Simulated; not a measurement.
# Li on Ru(0001): change of the work function, part 4 of 5

How does Li on the hcp site change the work function of Ru(0001) as the layer fills?

Plane-wave DFT, PBE, built-in PAW.

So far, work function, upper face (eV): step 2 (the clean slab) 5.03; step 3 (17 atoms, coverage 0.25 ML, cell 2x2) 2.35; step 4 (18 atoms, coverage 0.5 ML, cell 2x2) 2.32; step 5 (5 atoms, coverage 1 ML, cell 1x1) 3.70.

## Step 7: The slab at 0.25 ML, atoms frozen

This step: plane-wave DFT, PBE, built-in PAW.

System of this step: Li/Ru(0001). The cell holds 17 atoms: 16 Ru and 1 Li. Cell: a = 5.400 Å, b = 5.400 Å, c = 26.795 Å, α = 90.0°, β = 90.0°, γ = 60.0°. Vacuum lies along c.

To see where the charge goes, the covered slab, the bare substrate and the adsorbate layer are each run at the same frozen positions and on the same grid.

input.yaml reads:

```yaml
crystal:
  lattice:
    - [5.4, 0.0, 0.0]
    - [2.7, 4.6765371804, 0.0]
    - [0.0, 0.0, 26.795282744]
  atoms:
    - { symbol: Ru, position: [0.3333333333, 0.3333333333, 0.3358800161] }
    - { symbol: Ru, position: [0.0, 0.0, 0.415685108] }
    - { symbol: Ru, position: [0.3333333333, 0.3333333333, 0.4966375449] }
    - { symbol: Ru, position: [0.0, 0.0, 0.5749216052] }
    - { symbol: Ru, position: [0.3333333333, 0.8333333333, 0.3358800161] }
    - { symbol: Ru, position: [0.0, 0.5, 0.415685108] }
    - { symbol: Ru, position: [0.3326079266, 0.8336960367, 0.4959150693] }
    - { symbol: Ru, position: [-0.0051672448, 0.5025836224, 0.5740617852] }
    - { symbol: Ru, position: [0.8333333333, 0.3333333333, 0.3358800161] }
    - { symbol: Ru, position: [0.5, 0.0, 0.415685108] }
    - { symbol: Ru, position: [0.8336960367, 0.3326079266, 0.4959150693] }
    - { symbol: Ru, position: [0.5025836224, -0.0051672448, 0.5740617852] }
    - { symbol: Ru, position: [0.8333333333, 0.8333333333, 0.3358800161] }
    - { symbol: Ru, position: [0.5, 0.5, 0.415685108] }
    - { symbol: Ru, position: [0.8336960367, 0.8336960367, 0.4959150693] }
    - { symbol: Ru, position: [0.5025836224, 0.5025836224, 0.5740617852] }
    - { symbol: Li, position: [0.3333333333, 0.3333333333, 0.6550154722] }
kpoints:
  mp_grid: { grid: [7, 7, 1] }
hamiltonian:
  xc: pbe
scf:
  occupations: { method: fermi_dirac, width: 0.1 }
  convergence: { dr2_threshold: 1.0e-08 }
efield:
  axis: 3
  dipole_correction: true
  ramp_position: 0.97
  ramp_width: 0.06
output:
  write_potential: true
  write_density: true
  volumetric_format: npy
```

Started as:

```bash
dft run input.yaml --threads 4 --pin off --max-ram 12288MiB --backend cpu --events-out ev --progress --plain --runs-dir out
```

Numbers of over 12 decimals in the logs are rounded to 6 here.

The program printed:

```text
[...]
Crystal: 17 atoms, lattice volume = 676.669 Å³
Basis set: ecut = 420 eV, 13139 PW (Γ)
Bands: 156, of which v1, the nominal top of the filled ones, is band 130 counted from 1 (129 counted from 0)
Symmetry: 6 space group operations
[...]
k-points: 8 of 49 (time reversal used)
[...]
SCF iter   1: F=—  HF=-94256.544298 eV  |F-HF|=—  |Δ(HF+E_count)|=         —  Δρ=8.68e-3  dr2=4.08e0  ethr=1.77e-3  p=0.459 e·Å  D=1.23e-1 V/Å  ΔV_dip=-3.29 eV  dr2_dipole=8.57e-1  V_vac-E_F(+/−)=1.49/4.77 eV  ⟨swp⟩=7.6  Hψ=5220  notcnv=0
[...]
SCF iter  10: F=-94256.457515 eV  HF=-94256.457515 eV  |F-HF|=6.69e-10  |Δ(HF+E_count)|=   1.04e-8  Δρ=4.95e-7  dr2=3.61e-9  ethr=3.86e-12  p=0.380 e·Å  D=1.01e-1 V/Å  ΔV_dip=-2.72 eV  dr2_dipole=1.57e-11  V_vac-E_F(+/−)=2.35/5.07 eV  ⟨swp⟩=3.8  Hψ=2639  notcnv=0
SCF 1 converged in 10 iterations: F = -94256.457515 eV  dr2 = 3.61e-9
[...]
SCF converged after 10 iterations
Free energy (F): -94256.457515 eV
[...]
Internal energy: -94255.818431 eV  (E = F + TS)
E sigma→0 (E₀):  -94256.137973 eV
Entropy (-TS):   -0.639085 eV (-37.593 meV/atom)
Fermi energy:    5.206413 eV
Dipole field:    D = 0.101488 V/Å  (p = 0.379515 e·Å, saw-weighted, corrected)
Work function:   Φ+ = 2.3542 eV   Φ− = 5.0736 eV
[...]
--- Band table (eV; the first three rows and the last of 8) ---
  k-point 0: bands = [... 126 lower, 5.3777, 6.0025, 6.1358, 6.1358, 6.2038, 6.2038, 6.2477, 6.4018, ... 22 higher]
  k-point 1: bands = [... 126 lower, 5.3402, 5.5152, 5.9274, 5.9277, 6.0201, 6.0989, 6.1552, 6.1943, ... 22 higher]
  k-point 2: bands = [... 126 lower, 5.0688, 5.1024, 5.2446, 5.2507, 5.6298, 5.6386, 5.7369, 5.7852, ... 22 higher]
  k-point 7: bands = [... 126 lower, 4.6655, 4.7665, 4.8230, 4.8842, 5.0085, 5.0319, 5.4329, 5.6507, ... 22 higher]
```

Elapsed: 35 s, on 4 threads of Arm Neoverse V2, shared host; peak memory 2.4 GiB.

In the SCF lines HF is the Harris–Foulkes energy and dr2 the Hartree energy of the density residual, in eV; the loop may stop once dr2 is under the threshold and the program's other checks hold. Hψ counts applications of the Hamiltonian.

This step gave:

| Property | Result |
| --- | --- |
| energy at zero smearing | -94256.1380 eV |
| work function, upper face | 2.354 eV |
| work function, lower face | 5.074 eV |
| dipole along the normal | 0.3795 e·Å |
| step between the vacuum levels | -2.719 eV |

The work function of the upper face is 2.35 eV.

## Step 8: The substrate of the 0.25 ML cell alone

System of this step: Li/Ru(0001), substrate alone, atoms held. The cell holds 16 atoms: 16 Ru. Its edges and angles: a = 5.400 Å, b = 5.400 Å, c = 26.795 Å, α = 90.0°, β = 90.0°, γ = 60.0°. Vacuum lies along c.

The second part, atoms unmoved.

Changes to input.yaml since step 7:

```diff
@@ -22,3 +22,2 @@
     - { symbol: Ru, position: [0.5025836224, 0.5025836224, 0.5740617852] }
-    - { symbol: Li, position: [0.3333333333, 0.3333333333, 0.6550154722] }
 kpoints:
```

The program printed:

```text
[...]
Crystal: 16 atoms, lattice volume = 676.669 Å³
Basis set: ecut = 420 eV, 13139 PW (Γ)
Bands: 154, of which v1, the nominal top of the filled ones, is band 128 counted from 1 (127 counted from 0)
Symmetry: 6 space group operations
[...]
k-points: 8 of 49 (time reversal used)
[...]
SCF iter   1: F=—  HF=-94050.895500 eV  |F-HF|=—  |Δ(HF+E_count)|=         —  Δρ=7.11e-3  dr2=1.32e0  ethr=1.77e-3  p=0.013 e·Å  D=3.54e-3 V/Å  ΔV_dip=-0.09 eV  dr2_dipole=2.67e-4  V_vac-E_F(+/−)=4.64/4.74 eV  ⟨swp⟩=7.9  Hψ=5070  notcnv=0
[...]
SCF iter   9: F=-94050.881720 eV  HF=-94050.881720 eV  |F-HF|=6.72e-9  |Δ(HF+E_count)|=   1.39e-8  Δρ=1.09e-6  dr2=7.78e-9  ethr=3.91e-12  p=0.004 e·Å  D=9.74e-4 V/Å  ΔV_dip=-0.03 eV  dr2_dipole=2.10e-13  V_vac-E_F(+/−)=5.05/5.08 eV  ⟨swp⟩=4.0  Hψ=4873  notcnv=0
SCF 1 converged in 9 iterations: F = -94050.881720 eV  dr2 = 7.78e-9
[...]
SCF converged after 9 iterations
Free energy (F): -94050.881720 eV
[...]
Internal energy: -94050.227498 eV  (E = F + TS)
E sigma→0 (E₀):  -94050.554609 eV
Entropy (-TS):   -0.654222 eV (-40.889 meV/atom)
Fermi energy:    4.169623 eV
Dipole field:    D = 0.000974 V/Å  (p = 0.003642 e·Å, saw-weighted, corrected)
Work function:   Φ+ = 5.0522 eV   Φ− = 5.0783 eV
[...]
--- Band table (eV; the first three rows and the last of 8) ---
  k-point 0: bands = [... 124 lower, 4.3586, 4.3647, 5.1488, 5.1488, 5.2359, 5.2359, 5.2414, 5.3082, ... 22 higher]
  k-point 1: bands = [... 124 lower, 4.2978, 4.3028, 4.5733, 4.9391, 4.9399, 5.0663, 5.1374, 5.1599, ... 22 higher]
  k-point 2: bands = [... 124 lower, 4.0334, 4.0435, 4.0682, 4.2062, 4.2491, 4.7209, 4.7216, 4.7476, ... 22 higher]
  k-point 7: bands = [... 124 lower, 3.5655, 3.7436, 3.8193, 3.8262, 3.8765, 4.1101, 4.1212, 4.3981, ... 22 higher]
```

Run time: 32 s. Hardware: 4 threads; peak memory 2.4 GiB.

This step gave:

| Quantity | Value |
| --- | --- |
| energy at zero smearing | -94050.5546 eV |
| work function, upper face | 5.052 eV |
| work function, lower face | 5.078 eV |
| dipole along the normal | 0.003642 e·Å |
| step between the vacuum levels | -0.02613 eV |

The work function of the upper face is 5.05 eV.

## Step 9: The adsorbate layer of the 0.25 ML cell alone

System of this step: Li/Ru(0001), adsorbate layer alone, atoms held. The cell holds 1 atom: 1 Li. Cell: a = 5.400 Å, b = 5.400 Å, c = 26.795 Å, α = 90.0°, β = 90.0°, γ = 60.0°. Vacuum lies along c.

The third part; a free layer of atoms may carry a moment, so spin is on.

input.yaml, the sections that differ from step 8:

```yaml
crystal:
  lattice:
    - [5.4, 0.0, 0.0]
    - [2.7, 4.6765371804, 0.0]
    - [0.0, 0.0, 26.795282744]
  atoms:
    - { symbol: Li, position: [0.3333333333, 0.3333333333, 0.6550154722], spin: 1.0 }
magnetization:
  spin_polarized: true
# kpoints, hamiltonian, scf, efield, output: as in step 8
```

The program printed:

```text
[...]
Crystal: 1 atoms, lattice volume = 676.669 Å³
Basis set: ecut = 420 eV, 13139 PW (Γ)
Bands: 6, of which v1, the nominal top of the filled ones, is band 2 counted from 1 (1 counted from 0)
Symmetry: 12 space group operations
k-points: 8 of 49
[...]
Starting moments: Σ|m| = 1 μB on 1 of 1 site
[...]
SCF iter   7: F=—  HF=-203.283981 eV  |F-HF|=—  |Δ(HF+E_count)|=   1.39e-2  Δρ=2.12e-3 (↑2.11e-3 ↓2.12e-3)  dr2=2.81e-7  dr2_m=2.77e-2  M=0.144 μB ∫|m|=0.144 μB  β_m=0.61  ethr=6.68e-8  p=0.000 e·Å  D=8.75e-8 V/Å  ΔV_dip=-0.00 eV  dr2_dipole=4.35e-12  V_vac-E_F(+/−)=3.01/3.01 eV  ⟨swp⟩=2.9  Hψ=200  notcnv=0
[...]
spin-set hold released at iteration 7 (site moments contracting): the magnetisation degrees of freedom join the quasi-Newton model from the next iteration; the mixer history was flushed
SCF iter   8: F=—  HF=-203.291531 eV  |F-HF|=—  |Δ(HF+E_count)|=   7.55e-3  Δρ=8.57e-4 (↑8.55e-4 ↓8.57e-4)  dr2=1.25e-6  dr2_m=4.55e-3  M=0.116 μB ∫|m|=0.116 μB  β_m=0.97  ethr=9.35e-9  p=0.000 e·Å  D=5.45e-7 V/Å  ΔV_dip=-0.00 eV  dr2_dipole=1.38e-13  V_vac-E_F(+/−)=3.01/3.01 eV  ⟨swp⟩=3.9  Hψ=182  notcnv=0  κ⁻¹=1.0e0(r=1)
density mixer auto → broyden: no gap read (density of states about μ 0.89 of a free-electron gas's, 8 screened modes)
SCF iter   9: F=—  HF=-203.296224 eV  |F-HF|=—  |Δ(HF+E_count)|=   4.69e-3  Δρ=6.49e-5 (↑6.49e-5 ↓6.07e-5)  dr2=2.18e-6  dr2_m=2.43e-5  M=0.068 μB ∫|m|=0.068 μB  β_m=1.20  ethr=9.35e-9  p=0.000 e·Å  D=6.82e-7 V/Å  ΔV_dip=-0.00 eV  dr2_dipole=4.17e-14  V_vac-E_F(+/−)=3.01/3.01 eV  ⟨swp⟩=3.9  Hψ=191  notcnv=0  κ⁻¹=3.3e-4(r=2)
[...]
SCF iter  16: F=-203.300916 eV  HF=-203.300916 eV  |F-HF|=1.89e-9  |Δ(HF+E_count)|=   4.33e-9  Δρ=1.80e-8 (↑1.20e-8 ↓1.80e-8)  dr2=5.86e-12  dr2_m=1.14e-12  M=0.000 μB ∫|m|=0.000 μB  ethr=1.00e-12  p=0.000 e·Å  D=7.64e-7 V/Å  ΔV_dip=-0.00 eV  dr2_dipole=1.98e-17  V_vac-E_F(+/−)=3.01/3.01 eV  ⟨swp⟩=2.6  Hψ=290  notcnv=0
SCF 1 converged in 16 iterations: F = -203.300916 eV  dr2 = 5.86e-12
[...]
WARN: the starting moments were not kept: the SCF closed with an absolute magnetisation of 1.3e-5 μB, where they sum to 1 μB in size (1 site). That is at most 0.1 of that sum. Measured as dr2_m measures the in/out step, that magnetisation stands 6.3e-12 eV from none, at or under the dr2_threshold of 1.0e-8 eV: it is no larger than a step whose dr2_m would equal this threshold. The system may hold no moment; this SCF  [...]
[...]
this state was not tested for a lower state beside it, because the mixer in use, unlike msr1, does not test its closes by its own steps (another_mixer; see scf.mixing.algorithm and scf.lower_state_search)
SCF converged after 16 iterations
Magnetization: 0.0000 μB (1.5000 up, 1.5000 down)
Absolute magnetization: 0.0000 μB (∫|ρ↑−ρ↓|, with the PAW one-centre terms)
[...]
Per-site moments (μB) at R_I (Å): [(8.72112002611424e-6, 2.227500)]
Free energy (F): -203.300916 eV
[...]
Internal energy: -203.255112 eV  (E = F + TS)
E sigma→0 (E₀):  -203.278014 eV
Entropy (-TS):   -0.045804 eV (-45.804 meV/atom)
Fermi energy:    -2.785502 eV
Dipole field:    D = 0.000001 V/Å  (p = 0.000003 e·Å, saw-weighted, corrected)
Work function:   Φ+ = 3.0100 eV   Φ− = 3.0100 eV
[...]
--- Band table (eV; the first three rows and the last of 16) ---
[...]
```

The job ended after 4.5 s (4 threads; peak memory 0.71 GiB; 16 s of CPU time).

This step gave:

```yaml
energy_at_zero_smearing: -203.2780 eV
work_function_upper_face: 3.010 eV
dipole_along_the_normal: 2.87e-6 e·Å
```

At this spacing and smearing the free layer keeps no moment.

## Step 10: Density difference at 0.25 ML

This step: plane-wave DFT, PBE, built-in PAW; density difference on adsorption.

The densities of the parts are taken from that of the whole and averaged over planes; the first moment of what is left gives the step in the potential.

Numbers from this step:

```yaml
largest_charge_moved: 0.009674 e/Å²
potential_step_from_the_moved_charge: -2.694 eV
```

The electron density difference oscillates, so the rows of the table below give means over windows of 1 Å about each position, cut where the curve ends. Its maxima inside the range that stand out by 2 % of the span (Å: e/Å³): 9.1: 3.6e-4, 12.8: 0.00181, 13.7: 0.00157, 15.3: 0.00134, 16.7: 0.0156. Its minima: 8.6: -3.5e-4, 11.3: -3.2e-4, 13.2: -0.00306, 15.0: -0.00528, 15.8: -0.00972, 18.5: -0.00600.

Planar mean, whole system less its parts. The electron density difference by z; means over each step:

z (Å), electron density difference (e/Å³) and a bar from the least value:
```
        4     0.0000 #########
        5     0.0000 #########
        6     0.0000 #########
        7     0.0000 #########
        8     0.0001 ##########
        9     0.0000 #########
       10     0.0000 #########
       11    -0.0001 #########
       12    -0.0001 #########
       13    -0.0001 #########
       14     0.0002 ##########
       15    -0.0017 ######
       16     0.0014 ############
       17     0.0099 ##############################
       18    -0.0032 ###
       19    -0.0045 
       20    -0.0014 ######
       21    -0.0003 #########
       22    -0.0001 #########
       23     0.0000 #########
       24     0.0000 #########
```

Planar mean, whole system less its parts. Electrons moved below z against z:

z (Å), electrons moved below z (e/Å²) and a bar from the least value:
```
        4    0.00000 ###########
        5    0.00000 ###########
        6   -0.00001 ###########
        7   -0.00003 ###########
        8    0.00002 ###########
        9    0.00002 ###########
       10    0.00003 ###########
       11   -0.00001 ###########
       12   -0.00015 ##########
       13    0.00039 ############
       14    0.00004 ###########
       15   -0.00126 ########
       16   -0.00480 
       17    0.00751 ###########################
       18    0.00870 ##############################
       19    0.00328 ##################
       20    0.00072 ############
       21    0.00013 ###########
       22    0.00002 ###########
       23    0.00000 ###########
       24    0.00000 ###########
```

## Step 11: Varying the input

This step: plane-wave DFT, PBE, built-in PAW.

System of this step: Li/Ru(0001). The cell holds 5 atoms: 4 Ru and 1 Li. Its edges and angles: a = 2.700 Å, b = 2.700 Å, c = 26.795 Å, α = 90.0°, β = 90.0°, γ = 60.0°. Vacuum lies along c.

A run with a changed input: it repeats the earlier run at 1 ML with basis.ecutwfc to 51.4 Ry, kpoints.mp_grid.grid from [13, 13, 1] to [6, 6, 1] and scf.algorithm to direct_min.

input.yaml reads:

```yaml
crystal:
  lattice:
    - [2.7, 0.0, 0.0]
    - [1.35, 2.3382685902, 0.0]
    - [0.0, 0.0, 26.795282744]
  atoms:
    - { symbol: Ru, position: [0.6666666667, 0.6666666667, 0.3358800161] }
    - { symbol: Ru, position: [0.0, 0.0, 0.415685108] }
    - { symbol: Ru, position: [0.6666666667, 0.6666666667, 0.4962675037] }
    - { symbol: Ru, position: [0.0, 0.0, 0.5738770942] }
    - { symbol: Li, position: [0.6666666667, 0.6666666667, 0.6641199839] }
kpoints:
  mp_grid: { grid: [6, 6, 1] }
hamiltonian:
  xc: pbe
scf:
  occupations: { method: fermi_dirac, width: 0.1 }
  convergence: { dr2_threshold: 1.0e-08 }
  algorithm: direct_min
efield:
  axis: 3
  dipole_correction: true
  ramp_position: 0.97
  ramp_width: 0.06
relax:
  f_tol: 0.02
  max_steps: 60
  constraints: [{ sites: [0, 1] }]
output:
  bader: true
  write_potential: true
  write_density: true
  volumetric_format: npy
basis:
  ecutwfc: "51.4 Ry"
```

The program printed:

```text
[...]
Crystal: 5 atoms, lattice volume = 169.167 Å³
Basis set: ecut = 699.332627 eV, 7117 PW (Γ), exchange–correlation on 48×48×480 points (8 copies of the dense FFT grid, shifted against one another)
Bands: 41, of which v1, the nominal top of the filled ones, is band 34 counted from 1 (33 counted from 0)
Symmetry: 6 space group operations
[...]
k-points: 7 of 36 (time reversal used)
[...]
SCF iter   1: F=—  HF=-23717.841086 eV  |F-HF|=—  |Δ(HF+E_count)|=         —  Δρ=1.14e-2  dr2=2.47e0  ethr=1.77e-3  p=0.037 e·Å  D=3.98e-2 V/Å  ΔV_dip=-1.07 eV  dr2_dipole=4.86e-1  V_vac-E_F(+/−)=3.63/4.70 eV  ⟨swp⟩=6.9  Hψ=1124  notcnv=0
[...]
SCF iter   9: F=-23717.792785 eV  HF=-23717.792785 eV  |F-HF|=5.75e-10  |Δ(HF+E_count)|=   1.35e-9  Δρ=3.87e-7  dr2=5.64e-10  ethr=2.64e-11  p=0.037 e·Å  D=3.96e-2 V/Å  ΔV_dip=-1.06 eV  dr2_dipole=4.94e-11  V_vac-E_F(+/−)=3.99/5.06 eV  ⟨swp⟩=2.0  Hψ=544  notcnv=0
SCF 1 converged in 9 iterations: F = -23717.792785 eV  dr2 = 5.64e-10
  Residual-converged pass: ⟨swp⟩=8.7  Hψ=1555  notcnv=0  max |occ|·‖R‖ = 9.4e-9 eV (tolerance 1.0e-8 eV)  dr2=6.83e-10  dr2_onsite=1.48e-11  max |Δocc| = 4.9e-9
[...]
relax step   1: F+E_penalty+E_count = -23717.79278550 eV  Δ(F+E_penalty+E_count) = +0.000e0 eV  max|allowed force component| = 7.189e-1 eV/Å  Δτ_max = 0.0000 Å  (9 SCF iters, accepted)
[...]
SCF iter   7: F=-23717.858758 eV  HF=-23717.858758 eV  |F-HF|=7.86e-10  |Δ(HF+E_count)|=   1.33e-8  Δρ=6.96e-7  dr2=9.12e-10  ethr=1.09e-10  p=0.048 e·Å  D=5.18e-2 V/Å  ΔV_dip=-1.39 eV  dr2_dipole=1.09e-12  V_vac-E_F(+/−)=3.65/5.04 eV  ⟨swp⟩=4.6  Hψ=688  notcnv=0
SCF 2 converged in 7 iterations: F = -23717.858758 eV  dr2 = 9.12e-10
[...]
relax step   2: F+E_penalty+E_count = -23717.85875841 eV  Δ(F+E_penalty+E_count) = -6.597e-2 eV  max|allowed force component| = 2.296e-1 eV/Å  Δτ_max = 0.1988 Å  (7 SCF iters, accepted)
SCF iter   1: F=—  HF=-23717.875910 eV  |F-HF|=—  |Δ(HF+E_count)|=         —  Δρ=4.39e-3  dr2=1.79e-1  ethr=1.38e-2  p=0.048 e·Å  D=5.18e-2 V/Å  ΔV_dip=-1.39 eV  dr2_dipole=5.79e-2  V_vac-E_F(+/−)=3.66/5.04 eV  ⟨swp⟩=3.0  Hψ=594  notcnv=0
[...]
SCF iter   9: F=-23717.865320 eV  HF=-23717.865320 eV  |F-HF|=3.64e-12  |Δ(HF+E_count)|=  6.66e-10  Δρ=1.38e-7  dr2=4.25e-11  ethr=1.59e-11  p=0.049 e·Å  D=5.27e-2 V/Å  ΔV_dip=-1.41 eV  dr2_dipole=1.67e-12  V_vac-E_F(+/−)=3.64/5.05 eV  ⟨swp⟩=2.0  Hψ=543  notcnv=0
SCF 3 converged in 9 iterations: F = -23717.865320 eV  dr2 = 4.25e-11
[...]
relax step   3: F+E_penalty+E_count = -23717.86531987 eV  Δ(F+E_penalty+E_count) = -6.561e-3 eV  max|allowed force component| = 7.499e-2 eV/Å  Δτ_max = 0.0714 Å  (9 SCF iters, accepted)
SCF iter   1: F=—  HF=-23717.867863 eV  |F-HF|=—  |Δ(HF+E_count)|=         —  Δρ=1.38e-3  dr2=1.89e-2  ethr=2.72e-4  p=0.049 e·Å  D=5.27e-2 V/Å  ΔV_dip=-1.41 eV  dr2_dipole=2.10e-3  V_vac-E_F(+/−)=3.63/5.05 eV  ⟨swp⟩=3.1  Hψ=617  notcnv=0
[...]
SCF iter   7: F=-23717.866514 eV  HF=-23717.866514 eV  |F-HF|=2.66e-10  |Δ(HF+E_count)|=  1.60e-10  Δρ=4.63e-7  dr2=3.78e-10  ethr=7.89e-11  p=0.049 e·Å  D=5.19e-2 V/Å  ΔV_dip=-1.39 eV  dr2_dipole=3.05e-11  V_vac-E_F(+/−)=3.66/5.05 eV  ⟨swp⟩=4.1  Hψ=580  notcnv=0
SCF 4 converged in 7 iterations: F = -23717.866514 eV  dr2 = 3.78e-10
[...]
relax step   4: F+E_penalty+E_count = -23717.86651354 eV  Δ(F+E_penalty+E_count) = -1.194e-3 eV  max|allowed force component| = 4.431e-3 eV/Å  Δτ_max = 0.0262 Å  (7 SCF iters, accepted)
[...]
SCF converged after 7 iterations
Stability not checked: this state was not tested for a lower state beside it, because a direct minimisation reached the state, and no test of it is asked (direct_minimisation; see scf.lower_state_search)
Free energy (F): -23717.866514 eV
[...]
Internal energy: -23717.687315 eV  (E = F + TS)
E sigma→0 (E₀):  -23717.776914 eV
Entropy (-TS):   -0.179199 eV (-35.840 meV/atom)
Fermi energy:    5.211262 eV
Dipole field:    D = 0.051944 V/Å  (p = 0.048561 e·Å, saw-weighted, corrected)
Work function:   Φ+ = 3.6567 eV   Φ− = 5.0486 eV
[...]
--- Forces (eV/Å), atoms counted from 1 ---
  atom   1  Ru     0.00000000     0.00000000     0.53665048
  atom   2  Ru    -0.00000000     0.00000000    -0.53610899
  atom   3  Ru    -0.00000000    -0.00000000    -0.00443118
  atom   4  Ru     0.00000000     0.00000000     0.00264546
  atom   5  Li    -0.00000000    -0.00000000     0.00124389
  max |Σ_I F_I| component: 3.35e-7 eV/Å
--- Band table (eV; the first three rows and the last of 7) ---
  k-point 0: bands = [... 30 lower, 3.2309, 3.2309, 4.0921, 4.3613, 4.3613, 5.1756, 5.3797, 5.3797, ... 3 higher]
  k-point 1: bands = [... 30 lower, 3.3582, 3.6450, 3.8922, 3.9127, 4.3920, 4.5518, 5.2117, 5.2215, ... 3 higher]
  k-point 2: bands = [... 30 lower, 4.6746, 4.9239, 4.9490, 5.5139, 5.5696, 5.9019, 6.0222, 6.2219, ... 3 higher]
  k-point 6: bands = [... 30 lower, 4.0059, 4.4833, 5.4181, 5.7903, 5.8159, 6.3120, 6.3863, 9.2106, ... 3 higher]
--- Relaxed structure (4 steps of the walk, 4 accepted, 0 SCFs on fresh bases) ---
  F+E_penalty+E_count = -23717.86651354 eV   max|allowed force component| = 4.431e-3 eV/Å
  atoms:
    - { symbol: Ru, position: [0.666667, 0.666667, 0.3358800161] }
[...]
- { symbol: Ru, position: [0.666667, 0.666667, 0.495183] }
[...]
- { symbol: Li, position: [0.666667, 0.666667, 0.655147] }
--- Bader charges: 5 sites ---
  site symbol  charge [e]  shift [e]
     0     Ru     -0.0551     0.0000
     1     Ru      0.0499     0.0000
     2     Ru      0.0317     0.0000
     3     Ru     -0.7888     0.0004
     4     Li      0.7624     0.0004
  estimated error of the sums over rays = 2.9e-4 e
```

Elapsed: 60 s, on 4 threads; peak memory 0.71 GiB; 3.7 min of CPU time.

| quantity | this run | earlier run | difference |
| --- | --- | --- | --- |
| work function, upper face (eV) | 3.657 | 3.700 | -0.043 |
| work function, lower face (eV) | 5.049 | 5.078 | -0.030 |
| dipole along the normal (e·Å) | 0.04856 | 0.04809 | 4.7e-4 |

What moves beyond 0.01 in its unit (for the dipole 0.5 % and 5e-5 e·Å): work function, upper face (-0.0431 eV), work function, lower face (-0.0296 eV) and dipole along the normal (+0.000475 e·Å).

The change shows in the results, which are not taken further.

(Part 4 of 5 ends here.)

[Logs are printed without paths, hosts, clocks, repeated set-up lines and the standing remarks that a program may print on its own settings, such as how far it seeks lower states.]

[Hosts, paths, dates, database ids (printed as entryN), source tags and the programs' standing remarks are cut or masked in the printed files.]

[Maps of the electrostatic potential energy from the program leave out the sawtooth potential of an applied field or a dipole correction, so their vacuum need not be flat; planar profiles and work functions include it.]
